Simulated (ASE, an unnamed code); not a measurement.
## Electronic structure of random fcc alloy of Ir and Pd (108 atoms)

What does DFT give for random fcc alloy of Ir and Pd (108 atoms) as built?

Calculated with the unnamed code; Kohn-Sham DFT, PBE, PAW (set soft_2), plane waves.

### Step 1. Set-up

The cell holds 108 atoms: 94 Ir and 14 Pd. Cell: a = 11.537 Å, b = 11.537 Å, c = 11.537 Å, α = 90.0°, β = 90.0°, γ = 90.0°. It derives from Ir (fcc) and Pd, repeated 3×3×3. Fcc Ir, 3 x 3 x 3 conventional cells, 14 of 108 Ir sites given to Pd at random (x = 0.130), lattice by Vegard's rule (a = 3.846 Å); not relaxed, displaced by a Gaussian of 0.02 Å.

Limits known from the start: The host structure and its lattice constant were typed by rule, without a check against the phase diagram. No spin–orbit coupling is included, so levels derived from the heavy atoms are approximate.

### Step 2. Plane-wave single point

The electrons are solved once, with the atoms held.

File input.yaml:

```yaml
crystal:
  lattice:
    - [11.5368, 0.0, 0.0]
    - [0.0, 11.5368, 0.0]
    - [0.0, 0.0, 11.5368]
  atoms:
    - { symbol: Ir, position: [0.99667, 0.99857, 0.99675] }
    - { symbol: Ir, position: [0.99759, 0.1672, 0.16536] }
    - { symbol: Ir, position: [0.16478, 0.00038, 0.16679] }
    - { symbol: Pd, position: [0.167, 0.1643, 0.99962] }
    - { symbol: Pd, position: [0.99986, 0.00217, 0.33148] }
    - { symbol: Ir, position: [0.00063, 0.16531, 0.5007] }
    - { symbol: Ir, position: [0.16915, 0.99852, 0.50043] }
    - { symbol: Ir, position: [0.16634, 0.16509, 0.33172] }
    - { symbol: Ir, position: [0.0005, 0.001, 0.66514] }
    - { symbol: Ir, position: [0.00319, 0.16437, 0.83398] }
    - { symbol: Ir, position: [0.16618, 0.99827, 0.83188] }
    - { symbol: Ir, position: [0.16636, 0.16669, 0.66333] }
    - { symbol: Pd, position: [0.9991, 0.33303, 0.99871] }
    - { symbol: Ir, position: [7.0e-05, 0.49741, 0.1665] }
    - { symbol: Ir, position: [0.16697, 0.3374, 0.16638] }
    - { symbol: Ir, position: [0.16892, 0.49859, 0.99852] }
    - { symbol: Ir, position: [0.00078, 0.33264, 0.33376] }
    - { symbol: Ir, position: [0.00114, 0.49952, 0.49942] }
    - { symbol: Ir, position: [0.16607, 0.33432, 0.49943] }
    - { symbol: Ir, position: [0.16724, 0.50027, 0.33353] }
    - { symbol: Pd, position: [0.99871, 0.33088, 0.66206] }
    - { symbol: Ir, position: [0.99996, 0.49963, 0.83164] }
    - { symbol: Ir, position: [0.16887, 0.33349, 0.83432] }
    - { symbol: Ir, position: [0.16186, 0.49981, 0.66844] }
    - { symbol: Ir, position: [0.99784, 0.66892, 0.00413] }
    - { symbol: Ir, position: [0.99781, 0.8291, 0.16734] }
    - { symbol: Ir, position: [0.16583, 0.66786, 0.16532] }
    - { symbol: Pd, position: [0.16821, 0.83317, 0.0002] }
    - { symbol: Pd, position: [0.0034, 0.66536, 0.33471] }
    - { symbol: Ir, position: [0.00125, 0.83554, 0.49953] }
    - { symbol: Ir, position: [0.16849, 0.66611, 0.49738] }
    - { symbol: Ir, position: [0.16781, 0.83413, 0.33705] }
    - { symbol: Ir, position: [0.00074, 0.66516, 0.6687] }
    - { symbol: Ir, position: [0.0007, 0.83305, 0.83286] }
    - { symbol: Ir, position: [0.16744, 0.66554, 0.83494] }
    - { symbol: Ir, position: [0.16591, 0.83291, 0.66531] }
    - { symbol: Ir, position: [0.33423, 0.00284, 0.99589] }
    - { symbol: Ir, position: [0.33084, 0.16358, 0.16517] }
    - { symbol: Pd, position: [0.50574, 0.00104, 0.16716] }
    - { symbol: Ir, position: [0.50007, 0.16615, 0.00022] }
    - { symbol: Ir, position: [0.3302, 0.99862, 0.33359] }
    - { symbol: Ir, position: [0.32787, 0.16784, 0.50072] }
    - { symbol: Ir, position: [0.49973, 0.0007, 0.50278] }
    - { symbol: Ir, position: [0.50023, 0.16536, 0.33097] }
    - { symbol: Pd, position: [0.33162, 0.9989, 0.66429] }
    - { symbol: Ir, position: [0.33427, 0.16903, 0.83388] }
    - { symbol: Ir, position: [0.49711, 0.99742, 0.83284] }
    - { symbol: Ir, position: [0.49885, 0.16461, 0.66422] }
    - { symbol: Ir, position: [0.33213, 0.33464, 0.00023] }
    - { symbol: Ir, position: [0.33698, 0.49993, 0.16606] }
    - { symbol: Ir, position: [0.50048, 0.33295, 0.1697] }
    - { symbol: Pd, position: [0.49904, 0.50225, 0.00235] }
    - { symbol: Ir, position: [0.33587, 0.33506, 0.33355] }
    - { symbol: Ir, position: [0.33379, 0.49813, 0.49938] }
    - { symbol: Ir, position: [0.49827, 0.3328, 0.50254] }
    - { symbol: Ir, position: [0.50003, 0.50187, 0.332] }
    - { symbol: Ir, position: [0.33579, 0.33442, 0.66915] }
    - { symbol: Ir, position: [0.33642, 0.49704, 0.83281] }
    - { symbol: Ir, position: [0.4994, 0.33323, 0.83636] }
    - { symbol: Ir, position: [0.49788, 0.49886, 0.66704] }
    - { symbol: Ir, position: [0.33423, 0.66468, 0.00082] }
    - { symbol: Ir, position: [0.33383, 0.83349, 0.16891] }
    - { symbol: Ir, position: [0.49919, 0.66379, 0.16751] }
    - { symbol: Ir, position: [0.49753, 0.83092, 0.99936] }
    - { symbol: Ir, position: [0.33349, 0.66493, 0.33186] }
    - { symbol: Ir, position: [0.32995, 0.82956, 0.50034] }
    - { symbol: Ir, position: [0.50018, 0.669, 0.49837] }
    - { symbol: Ir, position: [0.49985, 0.8317, 0.33443] }
    - { symbol: Ir, position: [0.3311, 0.66593, 0.66539] }
    - { symbol: Pd, position: [0.33319, 0.8345, 0.83337] }
    - { symbol: Ir, position: [0.50068, 0.66704, 0.82974] }
    - { symbol: Pd, position: [0.49705, 0.83285, 0.67013] }
    - { symbol: Ir, position: [0.66753, 0.99862, 0.99958] }
    - { symbol: Ir, position: [0.66497, 0.16529, 0.16871] }
    - { symbol: Ir, position: [0.83514, 0.99812, 0.16578] }
    - { symbol: Ir, position: [0.83341, 0.16725, 0.00044] }
    - { symbol: Pd, position: [0.66802, 0.99933, 0.33433] }
    - { symbol: Ir, position: [0.66549, 0.16433, 0.50156] }
    [... 24 atom lines left out ...]
    - { symbol: Ir, position: [0.83397, 0.66648, 0.49974] }
    - { symbol: Ir, position: [0.83065, 0.83271, 0.33485] }
    - { symbol: Ir, position: [0.66478, 0.66599, 0.6654] }
    - { symbol: Ir, position: [0.66523, 0.83424, 0.83199] }
    - { symbol: Pd, position: [0.83385, 0.6684, 0.83339] }
    - { symbol: Ir, position: [0.83236, 0.83551, 0.66785] }
kpoints:
  mp_grid: { grid: [2, 2, 2] }
hamiltonian:
  xc: pbe
scf:
  occupations: { method: fermi_dirac, width: 0.1 }
output:
  forces: true
  stress: true
  populations: true
  dos:
    method: { smearing: { sigma: 0.15 } }
    de: 0.1
    projected: { site_lists: { Ir: [Ir], Pd: [Pd] } }
  eigenvalues: true
  write_density: true
  write_potential: true
  volumetric_format: npy
```

Started as:

```bash
$ dft run input.yaml --threads 8 --pin off --max-ram 15872MiB --backend cpu --events-out ev --progress --plain --runs-dir out
```

Numbers of over 12 decimals in the logs are rounded to 6 here.

The program printed:

```text
Engine: dft, aarch64-unknown-linux-gnu
Pseudopotentials: kind: paw
Pseudopotential: Ir, paw, valence charge 17, recommended cutoff 420 eV (normal), Ir.paw
Pseudopotential: Pd, paw, valence charge 18, recommended cutoff 420 eV (normal), Pd.paw
[... 5 lines on functional and potentials left out ...]
Crystal: 108 atoms, lattice volume = 1535.522 Å³
Basis set: ecut = 420 eV, 30047 PW (Γ), exchange–correlation on 160×160×160 points (8 copies of the dense FFT grid, shifted against one another)
Bands: 1110, of which v1, the nominal top of the filled ones, is band 925 counted from 1 (924 counted from 0)
Symmetry: 1 space group operations
Space group: P1 (ITA 1), of the structure as read, at distance tolerance 1.2e-4 Å
k-points: 8
[... 5 lines on functional and potentials left out ...]
Initial density: superposition of atomic densities (neutral atoms: chi_scale 0, normalization atom), corrected by the library's trained network
Initial wavefunctions: pseudopotential atomic-orbital guess
Functional: x = pbe(κ = 0.804, μ = 0.219515), c = pbe(β = 0.066725)
SCF iter   1: F=—  HF=-1219533.790835 eV  |F-HF|=—  |Δ(HF+E_count)|=         —  Δρ=7.20e-3  dr2=3.42e0  ethr=1.77e-3  ⟨swp⟩=5.0  Hψ=29730  notcnv=0  defer=369
preconditioner: auto → Kerker (q_TF=auto, 2.814 Å⁻¹)  [metal: Δε(μ)=0.001 eV  Ē_g=7.097 eV  σ=0.100 eV  W_gap=0.00  n_scr=586 (ndim 8)  ℏωp=29.8 eV  f_vac=0.000  D(μ)=108.01/eV (n_scr^D=1188)]
SCF iter   2: F=—  HF=-1219533.794217 eV  |F-HF|=—  |Δ(HF+E_count)|=   3.38e-3  Δρ=3.80e-3  dr2=1.29e0  ethr=1.85e-4  ⟨swp⟩=1.1  Hψ=10229  notcnv=0  defer=504
SCF iter   3: F=—  HF=-1219533.790389 eV  |F-HF|=—  |Δ(HF+E_count)|=   3.83e-3  Δρ=4.94e-4  dr2=5.94e-2  ethr=6.96e-5  ⟨swp⟩=1.0  Hψ=8296  notcnv=0  defer=504
SCF iter   4: F=—  HF=-1219533.787349 eV  |F-HF|=—  |Δ(HF+E_count)|=   3.04e-3  Δρ=2.12e-4  dr2=5.24e-3  ethr=3.21e-6  ⟨swp⟩=1.0  Hψ=8296  notcnv=0  defer=504
SCF iter   5: F=—  HF=-1219533.787104 eV  |F-HF|=—  |Δ(HF+E_count)|=   2.46e-4  Δρ=7.15e-5  dr2=1.78e-4  ethr=2.83e-7  ⟨swp⟩=1.0  Hψ=8296  notcnv=0  defer=504
SCF iter   6: F=—  HF=-1219533.787189 eV  |F-HF|=—  |Δ(HF+E_count)|=   8.56e-5  Δρ=1.52e-5  dr2=5.26e-6  ethr=9.62e-9  ⟨swp⟩=2.1  Hψ=14382  notcnv=0  defer=504
SCF iter   7: F=—  HF=-1219533.785970 eV  |F-HF|=—  |Δ(HF+E_count)|=   1.22e-3  Δρ=4.93e-6  dr2=9.50e-7  ethr=2.84e-10  ⟨swp⟩=2.0  Hψ=14963  notcnv=0  defer=504
SCF iter   8: F=-1219533.785970 eV  HF=-1219533.785970 eV  |F-HF|=4.28e-8  |Δ(HF+E_count)|=   6.40e-8  Δρ=1.55e-6  dr2=5.19e-8  ethr=5.41e-12  ⟨swp⟩=10.0  Hψ=56267  notcnv=0
SCF 1 converged in 8 iterations: F = -1219533.785970 eV  dr2 = 5.19e-8
  greatest PAW one-centre occupation: 1.000 electrons in one spin orbital (limit 2), on the Ir atom at site 100 (counted from 0), in its partial waves of l = 0
SCF converged after 8 iterations
Free energy (F): -1219533.785970 eV
Harris-Foulkes:  -1219533.785970 eV  (|F-HF|=4.28e-8)
Internal energy: -1219530.224543 eV  (E = F + TS)
E sigma→0 (E₀):  -1219532.005257 eV
Entropy (-TS):   -3.561427 eV (-32.976 meV/atom)
Fermi energy:    25.060145 eV
--- Per-component energies (eV) ---
  E_band       = -9627.951433
  E_kinetic    = 65788.426480
  E_local      = -124602.127584  (includes V_loc(G=0)·N_el)
  E_nonlocal   = 9862.152898
  E_hartree    = 48463.912363
  E_xc         = -27576.068599
  E_vxc        = -31207.600545  (∫ρ·V_xc dr)
  E_paw        = -919497.344798  (= ΣΔE_a)
  E_vpaw       = -26396.657166  (= ΣTr[D̂ρ^β])
  E_aug_tail   = 0.008035  (compensation charges beyond the density's cutoff)
  E_ewald      = -271969.183338
  E_smearing   = -3.561427  (= −TS)
  E_closure    = -0.000000  (closes the sum)
  Σ components = -1219533.785970   (vs F -1219533.785970, Δ=0.00e0)
--- Forces (eV/Å), atoms counted from 1 ---
  atom   1  Ir     0.01758488     0.24414938     0.65604551
  atom   2  Ir     0.06916935    -0.00983538     0.31879923
  atom   3  Ir     0.37696348    -0.34698603     0.05359577
  atom   4  Pd    -0.15165589     0.25918867     0.00739579
  atom   5  Pd    -0.18936507    -0.42572666     0.27524562
  atom   6  Ir     0.04070744     0.07057945    -0.62218867
  atom   7  Ir    -0.41359720     0.27930436    -0.27327522
  atom   8  Ir     0.18849029     0.64084038    -0.00783817
  atom   9  Ir     0.15811155    -0.33929736    -0.01663574
  atom  10  Ir    -0.45228792    -0.15067827    -0.30699764
  atom  11  Ir    -0.27954108     0.43382734    -0.07408963
  atom  12  Ir    -0.08717302     0.03412436     0.91757828
  atom  13  Pd     0.05103720     0.10284043     0.13417347
  atom  14  Ir    -0.11436184     0.41046576    -0.05114555
[...]
atom 107  Pd    -0.18202121    -0.39330372    -0.12453555
  atom 108  Ir     0.12457507    -0.17472256    -0.55281526
  max |Σ_I F_I| component: 2.93e-5 eV/Å
--- Stress (GPa, compression-positive) ---
        8.688785       0.048841      -0.093474
        0.048841       8.603002      -0.010674
       -0.093474      -0.010674       8.584336
  P = ⅓ Tr σ = 8.6254 GPa (86.254 kbar)
--- Band table (eV; the first three rows and the last of 8) ---
  k-point 0: bands = ["-67.8297", "-67.8130", "-67.8032", "-67.8001", [... 1094 levels ...], "32.8245", "32.8329", "32.8856", "32.8922", "32.9608", "33.0934", "33.4243", "33.4849", "33.5348", "33.6184", "33.6219", "33.6638"]
[...]
--- Löwdin populations: 108 sites ---
  site symbol       q [e]
     0     Ir     16.8764
     1     Ir     16.9559
     2     Ir     16.9452
[...]
107     Ir     16.8605
  spilling = 0.012730 (of n_electrons = 1850.000000)
```

Elapsed: 9.8 min, on 8 threads of Arm Neoverse V2, shared host; peak memory 12 GiB.

The program notes that it cut back its work space to fit the memory limit.

Numbers from this run:

```yaml
free_energy: -1219533.7860 eV
free_energy_per_atom: -11291.9795 eV/atom
scf_cycles: 8
pressure: 8.625 GPa
r_m_s_force_component: 0.4246 eV/Å
longest_force: 1.616 eV/Å
fermi_energy: 25.06 eV
levels_partly_filled_by_over_2_per_cent: 319
spilling_of_the_projection: 0.01273
```

Length of the force by element:

| element | coordination | atoms | mean length of the force (eV/Å) | spread | least | most |
| --- | --- | --- | --- | --- | --- | --- |
| Ir | all | 94 | 0.688 | 0.284 | 0.107 | 1.62 |
| Pd | all | 14 | 0.591 | 0.322 | 0.177 | 1.30 |

States in the cell by windows of 1 eV, zero at the Fermi level; the larger projections on atomic orbitals stand beside the total:

| from (eV) | to (eV) | total | Ir d | Pd d | Ir s |
| --- | --- | --- | --- | --- | --- |
| -14 | -11 | 0.0 | 0.0 | 0.0 | 0.0 |
| -11 | -10 | 2.8 | 0.0 | 0.0 | 2.7 |
| -10 | -9 | 7.2 | 0.2 | 0.0 | 6.8 |
| -9 | -8 | 16.1 | 2.2 | 0.3 | 13.3 |
| -8 | -7 | 69.4 | 39.9 | 4.4 | 24.2 |
| -7 | -6 | 126.8 | 94.8 | 13.9 | 16.1 |
| -6 | -5 | 112.6 | 89.2 | 17.1 | 3.7 |
| -5 | -4 | 141.0 | 107.2 | 24.0 | 6.4 |
| -4 | -3 | 178.5 | 135.3 | 28.8 | 8.3 |
| -3 | -2 | 108.5 | 82.9 | 16.3 | 4.5 |
| -2 | -1 | 115.8 | 95.6 | 12.2 | 3.8 |
| -1 | 0 | 106.8 | 89.9 | 10.5 | 3.2 |
| 0 | 1 | 130.7 | 115.6 | 8.6 | 3.7 |
| 1 | 2 | 54.5 | 42.4 | 1.4 | 6.8 |
| 2 | 3 | 28.7 | 12.3 | 0.7 | 10.0 |
| 3 | 4 | 25.1 | 7.5 | 0.3 | 6.1 |

The stored curve holds about 986 of the 1850 electrons; the rest, give or take the few that broadening carries across the Fermi level, lie in deeper levels below its range.

The levels nearest the highest filled one (over half full), pooled over k-points and spins:

| level less the highest filled one (eV) | occupation |
| --- | --- |
| -0.0123 | 1.07 |
| -0.0097 | 1.06 |
| -0.0057 | 1.04 |
| -0.0039 | 1.03 |
| -0.0019 | 1.02 |
| 0 | 1.01 |
| 0.0026 | 0.998 |
| 0.0039 | 0.991 |
| 0.0059 | 0.981 |
| 0.0068 | 0.977 |
| 0.0111 | 0.955 |
| 0.016 | 0.931 |

(Continued in part 2 of 2.)

[Logs are printed without paths, hosts, clocks, repeated set-up lines and the standing remarks that a program may print on its own settings, such as how far it seeks lower states.]

[Hosts, paths, dates, database ids (printed as entryN), source tags and the programs' standing remarks are cut or masked in the printed files.]
